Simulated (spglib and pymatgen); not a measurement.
Space group Pm-3m (No. 221); a = b = c = 3.872 Å, α = β = γ = 90.00°

| atom | site | symmetry | x | y | z |
|---|---|---|---|---|---|
| La | 1b | m-3m | 0.5000 | 0.5000 | 0.5000 |
| Cu | 1a | m-3m | 0.0000 | 0.0000 | 0.0000 |
| O | 3d | 4/mm.m | 0.0000 | 0.0000 | 0.5000 |

Q: Describe the stacking of atomic layers parallel to (001) and the surface mesh of an ideal cut.

A: Surface mesh 3.872 Å × 3.872 Å, angle 90.0°, area 14.99 Å². The stacking repeats (up to a lateral shift) every 3.872 Å. Layers (atoms within 0.1 Å grouped), per mesh:

```
layer  height (Å)  atoms  gap to next (Å)
-----  ----------  -----  ---------------
1            0.00   La O             1.94
2            1.94  Cu O2             1.94
```

The structure is the DFT-relaxed one (GGA, GGA+U or r2SCAN) of Materials Project entry mp-1076070. (spglib and pymatgen; tolerance 0.01 Å.)
